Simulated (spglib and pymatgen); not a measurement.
```cif
data_HoNaO8Pd6
_chemical_formula_sum 'Na1 Ho1 Pd6 O8'
_space_group_name_H-M_alt 'Pm-3'
_space_group_IT_number 200
_space_group_name_Hall '-P 2 2 3'
_cell_length_a 5.75103
_cell_length_b 5.75103
_cell_length_c 5.75103
_cell_angle_alpha 90.000
_cell_angle_beta 90.000
_cell_angle_gamma 90.000
loop_
_atom_site_label
_atom_site_type_symbol
_atom_site_symmetry_multiplicity
_atom_site_Wyckoff_symbol
_atom_site_fract_x
_atom_site_fract_y
_atom_site_fract_z
_atom_site_occupancy
Na1 Na 1 b 0.50000 0.50000 0.50000 1
Ho1 Ho 1 a 0.00000 0.00000 0.00000 1
Pd1 Pd 6 f 0.00000 0.50000 0.25053 1
O1 O 8 i 0.24047 0.24047 0.24047 1
```

Compute the powder pattern for Cu Kα radiation (λ = 1.54184 Å).

Simulated powder pattern, Cu Kα, λ = 1.54184 Å (kinematic, ideal powder, no thermal factors, no anomalous dispersion; the 30 strongest lines at most, above 1 %, up to 2θ = 90°):

```json
[
 {"2θ (°)": "15.41", "I/Imax (%)": "18", "hkl": "(100)"},
 {"2θ (°)": "26.85", "I/Imax (%)": "6.2", "hkl": "(111)"},
 {"2θ (°)": "31.10", "I/Imax (%)": "12", "hkl": "(200)"},
 {"2θ (°)": "34.88", "I/Imax (%)": "100", "hkl": "(201)+(210)"},
 {"2θ (°)": "38.34", "I/Imax (%)": "61", "hkl": "(211)"},
 {"2θ (°)": "44.56", "I/Imax (%)": "1.0", "hkl": "(220)"},
 {"2θ (°)": "47.42", "I/Imax (%)": "5.1", "hkl": "(221)+(300)"},
 {"2θ (°)": "52.79", "I/Imax (%)": "2.9", "hkl": "(311)"},
 {"2θ (°)": "55.34", "I/Imax (%)": "13", "hkl": "(222)"},
 {"2θ (°)": "57.81", "I/Imax (%)": "23", "hkl": "(320)+(302)"},
 {"2θ (°)": "60.21", "I/Imax (%)": "31", "hkl": "(312)+(321)"},
 {"2θ (°)": "64.85", "I/Imax (%)": "16", "hkl": "(400)"},
 {"2θ (°)": "67.10", "I/Imax (%)": "2.7", "hkl": "(322)+(401)"},
 {"2θ (°)": "71.51", "I/Imax (%)": "1.2", "hkl": "(331)"},
 {"2θ (°)": "73.67", "I/Imax (%)": "5.0", "hkl": "(420)+(402)"},
 {"2θ (°)": "75.80", "I/Imax (%)": "19", "hkl": "(412)+(421)"},
 {"2θ (°)": "77.92", "I/Imax (%)": "7.1", "hkl": "(332)"},
 {"2θ (°)": "88.30", "I/Imax (%)": "1.0", "hkl": "(511)+(333)"}
]
```

Structure: Materials Project mp-1209969, relaxed with DFT. Analysis: spglib and pymatgen, 0.01 Å.
